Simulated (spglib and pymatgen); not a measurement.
Space group Pnma (No. 62); a = 8.9572 Å, b = 4.5184 Å, c = 10.8795 Å, α = β = γ = 90.00°

```
atom  site  symmetry       x       y       z
----  ----  --------  ------  ------  ------
Pb      4c       .m.  0.3509  0.2500  0.3459
I       4c       .m.  0.0014  0.7500  0.3238
Br      4c       .m.  0.1569  0.2500  0.0495
```

In the conventional cell, repeated periodically, the Br atom at (0.1569, 0.2500, 0.0495) of the first cell is removed; no atom relaxes.

What space group results, and how do the sites split?

Monoclinic, point group m (order 2, from 8), Pearson symbol mP11. Sites in one of the equivalent settings:

Space group Pm (No. 6); a = 8.9572 Å, b = 4.5184 Å, c = 10.8795 Å, α = β = γ = 90.00°

```
atom  site  symmetry       x       y       z
----  ----  --------  ------  ------  ------
Pb      1b         m  0.1491  0.5000  0.8459
Pb      1a         m  0.8509  0.0000  0.1541
Pb      1a         m  0.3509  0.0000  0.3459
Pb      1b         m  0.6491  0.5000  0.6541
I       1a         m  0.9986  0.0000  0.6762
I       1b         m  0.0014  0.5000  0.3238
I       1b         m  0.5014  0.5000  0.1762
I       1a         m  0.4986  0.0000  0.8238
Br      1b         m  0.3431  0.5000  0.5495
Br      1a         m  0.6569  0.0000  0.4505
Br      1b         m  0.8431  0.5000  0.9505
```

Structure: Materials Project mp-571465, relaxed with DFT. (spglib and pymatgen; tolerance 0.01 Å.)
